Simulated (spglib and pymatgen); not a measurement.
**YAlPd2 in P6₃/mmc**

```cif
data_Al2Pd4Y2
_chemical_formula_sum 'Y2 Al2 Pd4'
_space_group_name_H-M_alt 'P63/mmc'
_space_group_IT_number 194
_space_group_name_Hall '-P 6c 2c'
_cell_length_a 4.35943
_cell_length_b 4.35943
_cell_length_c 9.10801
_cell_angle_alpha 90.000
_cell_angle_beta 90.000
_cell_angle_gamma 120.000
loop_
_atom_site_label
_atom_site_type_symbol
_atom_site_symmetry_multiplicity
_atom_site_Wyckoff_symbol
_atom_site_fract_x
_atom_site_fract_y
_atom_site_fract_z
_atom_site_occupancy
Y1 Y 2 c 0.33333 0.66667 0.25000 1
Al1 Al 2 a 0.00000 0.00000 0.00000 1
Pd1 Pd 4 f 0.66667 0.33333 0.07781 1
```

**Question.** How many optical modes are there at Γ, of which symmetry, and which show in IR and Raman spectra?

**Answer.** Point group 6/mmm, 8 atoms in the primitive cell, 24 modes. Γ = A1g + 2B1g + E1g + 2E2g + 3A2u + 2B2u + 3E1u + 2E2u. Acoustic: A2u + E1u. IR active: 2A2u + 2E1u. Raman active: A1g + E1g + 2E2g. Silent: 2B1g + 2B2u + 2E2u. (Labels as in phonopy's character tables, standard setting.)

Coordinates from mp-1078242 of the Materials Project (computed, not measured). Analysis: spglib and pymatgen, 0.01 Å.
